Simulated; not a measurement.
A user runs the unnamed code on SnI2 (P4_2/mnm, 6 atoms in the cell) and asks whether the run is sound. The aim is a self-consistent single point with DFT, LDA (PW92), plane waves, default PAW files made with PBE.

Cell that was meant: a = 7.0294 Å, b = 7.0294 Å, c = 4.5270 Å, α = 90.00°, β = 90.00°, γ = 90.00°.

Part of the input:

```yaml
# SnI2
crystal:
  lattice:
    - [3.71980600, 0.00000000, 0.00000000]
    - [0.00000000, 3.71980600, 0.00000000]
    - [0.00000000, 0.00000000, 2.39557400]
  atoms:
    - { symbol: Sn, position: [0.00000000, 0.00000000, 0.00000000] }
    - { symbol: Sn, position: [0.50000000, 0.50000000, 0.50000000] }
```

Log, with long lists cut:

```
WARN basis.ecutwfc = 420 eV, the default
WARN dft: RAYON_NUM_THREADS=1 ignored (pool sized by the plan → 1); use --threads N
   [... lines left out ...]
PAW frozen core: I, regenerated for the run's functional, and the local potential with it
Initial density: superposition of atomic densities (neutral atoms: chi_scale 0, normalization atom), corrected by the library's trained network
Initial wavefunctions: pseudopotential atomic-orbital guess
Eigensolver: davidson
Functional: x = slater, c = lda
SCF iter   1: F=—  HF=-41173.032135 eV  |F-HF|=—  |Δ(HF+E_count)|=         —  Δρ=1.94e0  dr2=1.43e3  ethr=1.77e-3  ⟨swp⟩=35.1  Hψ=6487  notcnv=0  defer=19
all-band conjugate gradients solve this SCF's bands
preconditioner: auto → Kerker (q_TF=auto, 3.257 Å⁻¹)
SCF iter   2: F=—  HF=-40768.001558 eV  |F-HF|=—  |Δ(HF+E_count)|=    4.05e2  Δρ=7.87e-1  dr2=2.48e2  ethr=1.77e-3  ⟨swp⟩=19.3  Hψ=3423  notcnv=0  defer=41
   [... lines left out ...]
SCF iter   7: F=—  HF=-40668.817002 eV  |F-HF|=—  |Δ(HF+E_count)|=   1.50e-3  Δρ=6.33e-4  dr2=9.43e-5  ethr=3.58e-6  ⟨swp⟩=7.6  Hψ=1269  notcnv=0  defer=30
SCF iter   8: F=—  HF=-40668.817008 eV  |F-HF|=—  |Δ(HF+E_count)|=   6.20e-6  Δρ=1.19e-4  dr2=1.53e-6  ethr=9.82e-8  ⟨swp⟩=6.4  Hψ=1612  notcnv=0  defer=30
SCF iter   9: F=-40668.817008 eV  HF=-40668.817008 eV  |F-HF|=3.48e-8  |Δ(HF+E_count)|=   2.83e-7  Δρ=2.10e-5  dr2=6.61e-8  ethr=1.04e-10  ⟨swp⟩=62.9  Hψ=8904  notcnv=0
SCF 1 converged in 9 iterations: F = -40668.817008 eV  dr2 = 6.61e-8
Free energy (F): -40668.817008 eV
Internal energy: -40668.805262 eV  (E = F + TS)
E sigma→0 (E₀):  -40668.811135 eV
Entropy (-TS):   -0.011746 eV (-1.958 meV/atom)
Fermi energy:    71.525123 eV
--- Forces (eV/Å), atoms counted from 1 ---
  atom   1  Sn     0.00000000     0.00000000     0.00000000
  atom   2  Sn     0.00000000    -0.00000000     0.00000000
  atom   3  I    -36.78754031   -36.78754031     0.00000000
  atom   4  I    -36.78754031    36.78754031     0.00000000
  atom   5  I     36.78754031   -36.78754031     0.00000000
  atom   6  I     36.78754031    36.78754031     0.00000000
--- Stress (GPa, compression-positive) ---
     4228.244372       0.000000       0.000000
        0.000000    4228.244372       0.000000
        0.000000       0.000000    4884.460742
  P = ⅓ Tr σ = 4446.9832 GPa (44469.832 kbar)
  The stress holds the Pulay correction. Without it, at fixed plane waves, as pw.x and ABINIT print it: P = 4427.5364 GPa
```

### Question
Can these results be used? Check the input.

### Answer
The run is not sound. The fault is this: lattice multiplied by the bohr radius once too often. 1 bohr is 0.529 Å, so a mix-up scales every length by 1.89 or 0.529 and the volume by 6.75 or 0.148. To fix it, give the lengths in the unit that the key or card expects. The run converged in 9 iterations without an error; against the sound input the free energy goes up by 86.0 eV/atom, the pressure goes from 3.85 to 4447 GPa, the largest force goes from 0.530 to 52.03 eV/Å and no clean gap remains on the mesh (levels overlap or are partly filled), against 1.03 eV before.

An input that runs soundly differs in these lines (not the only fix; some lines may just follow from the change or write a value another way):
```diff
-    - [3.71980600, 0.00000000, 0.00000000]
-    - [0.00000000, 3.71980600, 0.00000000]
-    - [0.00000000, 0.00000000, 2.39557400]
+    - [7.02941500, 0.00000000, 0.00000000]
+    - [0.00000000, 7.02941500, 0.00000000]
+    - [0.00000000, 0.00000000, 4.52697900]
```

With that input, the run converged in 7 iterations: free energy E − TS (on the zero of these files) -41184.6863 eV; top of the valence band (on the code's own zero) 6.73 eV; gap on the k-point mesh 1.03 eV; pressure 3.85 GPa; largest force (vector length) 0.530 eV/Å (DFT, LDA (PW92), plane waves, default PAW files made with PBE).

On the sound input: the starting cell was generated: these elements placed on a structure prototype, without a prior relaxation; it need not be a known phase or ordering of this composition. Its lattice was rescaled by a random factor within 2.5 % of one. Spin-orbit coupling is off. With a pressure of about 4 GPa the cell is away from its equilibrium volume at this level. The unnamed code's pressure includes its estimate of the finite-basis (Pulay) stress.

Keys are those of the unnamed code.
